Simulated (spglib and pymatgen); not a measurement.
Space group P6₃/mmc (No. 194); a = b = 3.4812 Å, c = 11.4684 Å, α = β = 90.00°, γ = 120.00°

```
atom  site  symmetry       x       y       z
----  ----  --------  ------  ------  ------
Al      4f       3m.  0.3333  0.6667  0.0758
Al      2b      -6m2  0.0000  0.0000  0.2500
B       2a      -3m.  0.0000  0.0000  0.0000
C       2c      -6m2  0.3333  0.6667  0.2500
```

### Question
Generate every atomic position in the conventional cell.

### Answer
10 atoms, in fractional coordinates:

| atom | x | y | z |
|---|---|---|---|
| Al | 0.3333 | 0.6667 | 0.0758 |
| Al | 0.3333 | 0.6667 | 0.4242 |
| Al | 0.6667 | 0.3333 | 0.5758 |
| Al | 0.6667 | 0.3333 | 0.9242 |
| Al | 0.0000 | 0.0000 | 0.2500 |
| Al | 0.0000 | 0.0000 | 0.7500 |
| B | 0.0000 | 0.0000 | 0.0000 |
| B | 0.0000 | 0.0000 | 0.5000 |
| C | 0.3333 | 0.6667 | 0.2500 |
| C | 0.6667 | 0.3333 | 0.7500 |

The structure is the DFT-relaxed one (GGA, GGA+U or r2SCAN) of Materials Project entry mp-1228446. Worked out with spglib and pymatgen to 0.01 Å.
